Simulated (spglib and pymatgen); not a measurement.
The cell below is in an arbitrary setting: basis, origin, orientation and order of atoms are not standard.

```xyz
12
Lattice="2.7772 -2.3768 4.9271 -1.4960 2.5625 2.0794 -6.9973 -1.5539 3.1945" Properties=species:S:1:pos:R:3 pbc="T T T"
As    -2.4979    -2.0274     6.8279
As     1.0682    -1.3082     5.3503
As    -1.6942    -1.1477     3.1652
As    -5.2602    -1.8670     4.6428
Co    -3.2159    -0.8760     4.8923
Co    -0.3215     0.4181     2.2231
Co    -3.8706    -3.5933     7.7700
Co    -0.9761    -2.2992     5.1008
Mn    -0.7498     0.4734     5.0037
Mn    -4.9382    -1.0860     7.0688
Mn    -2.9942     1.0214     2.7136
Mn    -5.4711     0.7427     4.4318
```

Task: Reduce this cell to its standard setting and name the space group.

Result: Orthorhombic, point group mmm, Pearson symbol oP12; the primitive cell holds 12 atoms. Sites, in one of the equivalent choices of origin:

Space group Pnma (No. 62); a = 6.135 Å, b = 3.623 Å, c = 6.961 Å, α = β = γ = 90.00°

```tsv
atom	site	symmetry	x	y	z
Mn	4c	.m.	0.0299	0.2500	0.3278
Co	4c	.m.	0.1412	0.2500	0.9357
As	4c	.m.	0.2379	0.7500	0.1251
```

Coordinates from mp-1102618 of the Materials Project (computed, not measured). Worked out with spglib and pymatgen to 0.01 Å.
